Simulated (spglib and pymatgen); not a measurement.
Film: Er5Ni2Sb, I4/mcm (No. 140), a = b = 7.5203 Å, c = 13.1827 Å, α = β = γ = 90.00°.

Substrate: Cu, Fm-3m (No. 225), a = b = c = 3.5774 Å, α = β = γ = 90.00°; face (111).

**Question.** How well do low-index faces of Er5Ni2Sb match Cu (111)? Give a small common cell within about 3 % in length and 1 % in angle.

**Answer.** One answer among several that fit: lattice matching after Zur and McGill, cells up to 250 Å², about 3 % in length and 1 % in angle, strain as put on the film; geometry alone, chemistry at the interface ignored.

```tsv
film face	film meshes	substrate meshes	area (Å²)	side 1 (Å)	side 2 (Å)	angle (°)	strain 1 (%)	strain 2 (%)
(001)	3	30	166.3	7.59	21.91	90.0	+0.9	-2.9
(100)	1	18	99.8	7.59	13.14	90.0	+0.9	-0.3
(110)	3	39	216.1	13.14	17.71	68.2	-0.3	+2.6
(101)	4	42	232.8	7.59	30.67	90.0	+0.9	+1.0
```

Cu: Structure: Materials Project mp-30, relaxed with DFT.

Structure: Materials Project mp-1213207, relaxed with DFT. (spglib and pymatgen; tolerance 0.01 Å.)
